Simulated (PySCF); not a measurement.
Lowest singlet excitation (eV) of eight silicon and germanium compounds: TDA-PBE beside TDA-CAM-B3LYP, computed with PySCF for isolated molecules in the bases named; differences from unrounded values. The eight are the first of their class met in an unordered collection, after screening for sound electronic states; none was chosen by its value. Each molecule has one DFT geometry for both levels.

```json
[
 {"molecule": "CH3FO2Si, SMILES F[SiH2]C(=O)O", "basis": "def2-SVPD", "TDA-CAM-B3LYP": "5.22", "TDA-PBE": "4.97", "difference": "-0.25"},
 {"molecule": "C3H8GeSi, SMILES [SiH3][GeH2][CH2]C#C", "basis": "def2-SVPD", "TDA-CAM-B3LYP": "6.24", "TDA-PBE": "5.57", "difference": "-0.67"},
 {"molecule": "C3H6FNSi, SMILES C([C@@H]([SiH2]F)N)#C", "basis": "def2-SVPD", "TDA-CAM-B3LYP": "5.58", "TDA-PBE": "4.64", "difference": "-0.94"},
 {"molecule": "C2H10GeSi, SMILES C[SiH](C)[GeH3]", "basis": "def2-SVPD", "TDA-CAM-B3LYP": "7.12", "TDA-PBE": "6.31", "difference": "-0.81"},
 {"molecule": "C2H7ClO2Si, SMILES Cl[Si@@H](O)CCO", "basis": "def2-SVPD", "TDA-CAM-B3LYP": "7.32", "TDA-PBE": "5.88", "difference": "-1.44"},
 {"molecule": "C₃H₇FOSi, SMILES C[SiH2][C@@H](F)C=O", "basis": "def2-SVPD", "TDA-CAM-B3LYP": "4.25", "TDA-PBE": "4.02", "difference": "-0.23"},
 {"molecule": "C2H7BrGe, SMILES [GeH]([CH3])([CH3])[Br]", "basis": "def2-SVPD", "TDA-CAM-B3LYP": "6.37", "TDA-PBE": "5.76", "difference": "-0.61"},
 {"molecule": "Ge(H)2(vinyl)(OH) (C2H6GeO), SMILES C=[CH][GeH2][OH]", "basis": "def2-SVPD", "TDA-CAM-B3LYP": "6.25", "TDA-PBE": "5.10", "difference": "-1.16"}
]
```

TDA-PBE lies below TDA-CAM-B3LYP in 8 and above it in 0 of the eight; the mean signed difference is -0.76 and the largest -1.44 eV.
